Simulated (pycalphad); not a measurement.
CALPHAD calculation (pycalphad, COST 507 light-alloy database (1999)), 1 atm. The data set is of 1999 and partly superseded. Kinetics are ignored, which matters at the lower temperatures.

Molar enthalpy of Al-87.02Cu (wt.%) in equilibrium (SER reference):

```tsv
T (K)	H (kJ/mol)	phases
2050	48.91	liquid
1950	45.67	liquid
1850	42.43	liquid
1750	39.19	liquid
1650	35.95	liquid
1550	32.71	liquid
1450	29.47	liquid
1400	27.85	liquid
1350	26.23	liquid
1300	14.89	bcc
1250	13.38	bcc
1150	10.38	bcc
1050	7.41	bcc
950	3.77	bcc + GAMMA_D83
850	0.14	bcc + GAMMA_D83
750	-3.83	GAMMA_D83 + fcc
650	-6.96	GAMMA_D83 + fcc
550	-10.01	GAMMA_D83 + fcc
```

Cooling from 1350 K to 1300 K, across the freezing range, releases 11.3 kJ/mol, or 210 J/g. The slope is 32 J/(mol K) in the liquid and 30 J/(mol K) just below the solidus, where it includes any heat of precipitation. Liquidus 1317 K, solidus 1315 K. Changes were sought between steps of 50 K, so a narrower field can be missed.

Database names, with the compositions (at.%) that they take in these runs: GAMMA_D83: Cu 69 Al 31.
